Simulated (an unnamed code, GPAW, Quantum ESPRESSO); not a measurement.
**One structure in several programs: YCoC₂ (P1, 4 atoms in the cell)**

Self-consistent single point.

```yaml
crystal:
  lattice:
    - [3.57476, 0.00000, 0.00000]
    - [0.00000, 2.23885, 2.98196]
    - [0.00000, -2.23885, 2.98196]
  atoms:
    - { symbol: Y, position: [0.00729, 0.99534, 0.99574] }
    - { symbol: Co, position: [0.49476, 0.61852, 0.60551] }
    - { symbol: C, position: [0.49864, 0.44946, 0.15570] }
    - { symbol: C, position: [0.49931, 0.15667, 0.46304] }
```

Shared settings, as the unnamed code writes them: kpoints.mp_grid.grid = 5 5 5; scf.occupations.method = fermi_dirac; scf.occupations.width = 0.136 eV. Potentials and cutoffs stand in the table.

```tsv
code	model	pressure (GPa)	largest force (eV/Å)	cutoff
GPAW	LDA (Perdew-Wang 92), GPAW PAW datasets LDA (gpaw-data 1.0.1)	–	1.765	950 eV
Quantum ESPRESSO	LDA (PZ), GBRV 1.5 ultrasoft (LDA) pseudopotentials	-6.61	1.810	50 Ry
unnamed code	LDA (PW92), PAW files made with PBE	-6.70	1.719	420 eV
```

Size of the force on each atom (eV/Å): Sizes of forces hide their directions.

```tsv
code	Y1	Co2	C3	C4
GPAW	0.216	0.945	1.765	1.241
Quantum ESPRESSO	0.215	0.901	1.810	1.272
unnamed code	0.219	0.894	1.719	1.193
```

A dash marks a value that a program does not give, or that is left out as unsure.

On the unnamed code's run: spin polarisation is off.

The spread over the programs that give each value: pressure within 0.09 GPa; largest force within 0.091 eV/Å.

The unnamed code's pressure is given at a fixed set of plane waves, as the other plane-wave codes print theirs; with its correction for the finite basis it is -6.49 GPa (the shift of 0.21 GPa shows how far the cutoff is from converged). The pressure of GPAW is left out: its cutoff lies under the one at which its stress was checked. The same LDA comes in different parametrisations, which differ slightly.

On the base mesh (6 6 6) the same programs gave: the unnamed code pressure -6.69 GPa; Quantum ESPRESSO pressure -6.59 GPa.

The starting cell comes from a database of computed structures (which also holds hypothetical and non-ambient phases and stackings), without a prior relaxation at this level. Its atoms were displaced at random from the sites of space group no. 38.

Left out of this page: CP2K (on another mesh).

Keys are those of the unnamed code.
